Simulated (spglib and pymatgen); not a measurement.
This cell was written in a non-standard basis with a shifted origin.

```xyz
12
Lattice="-2.1817 11.8882 -2.3150 -0.6255 -11.7575 3.5802 1.8029 -10.6171 5.0969" Properties=species:S:1:pos:R:3 pbc="T T T"
H     -1.0440    -2.5857     2.7069
H      0.6257    -6.6317     3.0759
H     -0.0917    -2.4073     1.0479
H     -0.3267    -6.8101     4.7349
Mg    -1.4581    -0.1475     1.5364
Mg    -1.4234    -5.1789     2.1330
Mg     1.0397    -9.0699     4.2464
O     -0.2374    -1.5494     0.6361
O      0.4803    -5.7757     2.6650
O     -0.8987    -3.4417     3.1178
O     -0.1810    -7.6680     5.1467
O     -0.5220   -10.4874     4.6815
```

**Question.** Find the space group, the conventional cell and the occupied Wyckoff positions.

**Answer.** Trigonal, point group -3m, Pearson symbol hP12; the primitive cell holds 12 atoms. Sites, in one of the equivalent choices of origin:

Space group P-3m1 (No. 164); a = b = 3.082 Å, c = 11.914 Å, α = β = 90.00°, γ = 120.00°

| atom | site | symmetry | x | y | z |
|---|---|---|---|---|---|
| Mg | 2d | 3m. | 0.6667 | 0.3333 | 0.3982 |
| Mg | 1a | -3m. | 0.0000 | 0.0000 | 0.0000 |
| H | 2d | 3m. | 0.3333 | 0.6667 | 0.2294 |
| H | 2d | 3m. | 0.6667 | 0.3333 | 0.1685 |
| O | 2d | 3m. | 0.6667 | 0.3333 | 0.0879 |
| O | 2d | 3m. | 0.3333 | 0.6667 | 0.3101 |
| O | 1b | -3m. | 0.0000 | 0.0000 | 0.5000 |

The structure is the DFT-relaxed one (GGA, GGA+U or r2SCAN) of Materials Project entry mp-30245. (spglib and pymatgen; tolerance 0.01 Å.)
